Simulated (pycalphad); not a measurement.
All values are pycalphad results on the COST 507 light-alloy database (1999) (1 atm), not direct measurements. These are 1990s assessments: newer ones move some temperatures and phases. Diffusion is slow at the low end, where real alloys seldom reach equilibrium.

Molar enthalpy of Zr-13.95Al (wt.%) in equilibrium (SER reference):

| T (°C) | H (kJ/mol) | phases |
|---|---|---|
| 2077 | 57.15 | liquid |
| 1927 | 51.38 | liquid |
| 1777 | 45.62 | liquid |
| 1627 | 39.96 | liquid |
| 1552 | 37.17 | liquid |
| 1477 | 34.41 | liquid |
| 1327 | 7.62 | AL3ZR5 + bcc |
| 1252 | 4.85 | AL3ZR5 + bcc |
| 1177 | 1.06 | ALZR2 + AL3ZR5 |
| 1027 | -4.14 | ALZR2 + AL3ZR5 |
| 877 | -9.35 | ALZR2 + AL2ZR3 |
| 727 | -14.31 | ALZR2 + AL2ZR3 |
| 577 | -19.19 | ALZR2 + AL2ZR3 |
| 427 | -23.79 | ALZR2 + AL2ZR3 |
| 277 | -28.15 | ALZR2 + AL2ZR3 |

Cooling from 1477 °C to 1327 °C, across the freezing range, releases 26.8 kJ/mol, or 391 J/g. The slope is 37 J/(mol K) in the liquid and 37 J/(mol K) just below the solidus, where it includes any heat of precipitation. Liquidus 1439 °C, solidus 1376 °C. Changes were sought between steps of 75 K, so a narrower field can be missed.

Database names, with the compositions (at.%) that they take in these runs: AL2ZR3: Zr 60 Al 40; AL3ZR5: Zr 62 Al 37; ALZR2: Zr 67 Al 33.
